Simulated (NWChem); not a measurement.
A series in which one site is exchanged, each optimised at PBE0/def2-SVP with NWChem, gas phase unless a solvent is named. Some are not confirmed as minima by frequencies. def2 effective core potentials on I; no spin-orbit coupling.

A: [Al]([F])([I])[CH3] (CH$_{3}$AlFI; site = F)
B: [CH3][Al]([Cl])[I] (CH₃AlClI; site = Cl)
C: [I][AlH][CH3] (CH₄AlI; site = H)
D: [CH3][Al]([I])[I] (CH3AlI2; site = I)

Values for A:

- dipole (D), PBE0/def2-SVP = 2.17
- orbital gap (eV), PBE0/def2-SVP = 6.95
- static polarisability, B3LYP/def2-SVPD (bohr³) = 73.1

Question: How do these values change for the other members?

Answer: 
```csv
change from A,B,C,D
"dipole (D), PBE0/def2-SVP",-0.18,-0.23,-0.32
"orbital gap (eV), PBE0/def2-SVP",-0.37,-0.98,-0.89
"static polarisability, B3LYP/def2-SVPD (bohr³)",+15.4,+4.9,+39.7
```
